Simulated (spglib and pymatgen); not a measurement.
Space group P4/mmm (No. 123); a = b = 4.0515 Å, c = 8.0999 Å, α = β = γ = 90.00°

```
atom  site  symmetry       x       y       z
----  ----  --------  ------  ------  ------
K       2h       4mm  0.5000  0.5000  0.2512
Ta      1a     4/mmm  0.0000  0.0000  0.0000
Nb      1b     4/mmm  0.0000  0.0000  0.5000
O       2g       4mm  0.0000  0.0000  0.2480
O       2f      mmm.  0.0000  0.5000  0.0000
O       2e      mmm.  0.0000  0.5000  0.5000
```

All O atoms are moved by 0.15 Å along [010], the rest is kept.

### Question
Give the symmetry of the changed crystal and its independent sites.

### Answer
Orthorhombic, point group mm2 (order 4, from 16), Pearson symbol oP10. Sites in one of the equivalent settings:

Space group Pmm2 (No. 25); a = c = 4.051 Å, b = 8.100 Å, α = β = γ = 90.00°

```json
[
 {"atom": "K", "site": "2h", "symmetry": "m..", "x": "0.5000", "y": "0.2512", "z": "0.5000"},
 {"atom": "Ta", "site": "1a", "symmetry": "mm2", "x": "0.0000", "y": "0.0000", "z": "0.0000"},
 {"atom": "Nb", "site": "1b", "symmetry": "mm2", "x": "0.0000", "y": "0.5000", "z": "0.0000"},
 {"atom": "O", "site": "2g", "symmetry": "m..", "x": "0.0000", "y": "0.2480", "z": "0.9630"},
 {"atom": "O", "site": "1a", "symmetry": "mm2", "x": "0.0000", "y": "0.0000", "z": "0.4630"},
 {"atom": "O", "site": "1c", "symmetry": "mm2", "x": "0.5000", "y": "0.0000", "z": "0.9630"},
 {"atom": "O", "site": "1b", "symmetry": "mm2", "x": "0.0000", "y": "0.5000", "z": "0.4630"},
 {"atom": "O", "site": "1d", "symmetry": "mm2", "x": "0.5000", "y": "0.5000", "z": "0.9630"}
]
```

Structure: Materials Project mp-1207110, relaxed with DFT. Analysis: spglib and pymatgen, 0.01 Å.
